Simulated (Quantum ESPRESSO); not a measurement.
Field gradients of Rb2LiBiF6 from PBE PAW (JTH datasets; density from pw.x of a modified build of Quantum ESPRESSO, gradients reconstructed from it by a script), 22.5 Ha, k-mesh 5×5×5 through Γ:

```xyz
10
Lattice="0.0000 4.3824 4.5152 4.3824 0.0000 4.5152 4.3824 4.3824 0.0000" Properties=species:S:1:pos:R:3 pbc="T T T"
Rb     2.1912     2.1912     2.2576
Rb     6.5735     6.5735     6.7727
Li     4.3824     4.3824     4.5152
Bi     0.0000     0.0000     0.0000
F      4.3824     4.3824     2.2822
F      4.3824     4.3824     6.7481
F      2.2770     4.3824     4.5152
F      6.4877     4.3824     4.5152
F      4.3824     2.2770     4.5152
F      4.3824     6.4877     4.5152
```
The cell was made here from a computed Materials Project entry: strained by +2 % along the cube axis and by -1 % across it, atoms relaxed (PBE without dispersion, pw.x of Quantum ESPRESSO, symmetry kept). The parent is Rb2LiBiF6 in Fm-3m; whether this form has been observed was not checked. Stability against distortions was not tested.

Vzz is the sum of three terms, each taken along its main axis: the smooth valence density, the ions (nucleus and frozen core) with the augmentation charges of all other spheres, and the all-electron minus smooth density in the atom's own sphere. The split hangs on the datasets.  Cores are frozen. Against all-electron runs on small test molecules, this scheme's |Vzz| missed by −6 to +4 % (−29 % in KF) on F. Bi had no test against all-electron runs. Spin–orbit coupling is left out, a limit on Bi.

```json
[
 {"site": "Bi (atom 4)", "smooth valence density": "0.000", "ions and other spheres": "0.000", "own sphere": "[?]", "Vzz (a.u.)": "[?]"},
 {"site": "F1 (atoms 5, 6)", "smooth valence density": "-0.029", "ions and other spheres": "0.132", "own sphere": "[?]", "Vzz (a.u.)": "[?]"},
 {"site": "F2 (atoms 7, 8, 9, 10)", "smooth valence density": "-0.043", "ions and other spheres": "0.150", "own sphere": "[?]", "Vzz (a.u.)": "[?]"}
]
```

**Question.** Some entries are withheld; supply them.

**Answer.** 
- Bi (atom 4), own sphere: -0.039
- Bi (atom 4), Vzz (a.u.): -0.039
- F1 (atoms 5, 6), own sphere: 0.449
- F1 (atoms 5, 6), Vzz (a.u.): 0.552
- F2 (atoms 7, 8, 9, 10), own sphere: 0.462
- F2 (atoms 7, 8, 9, 10), Vzz (a.u.): 0.569
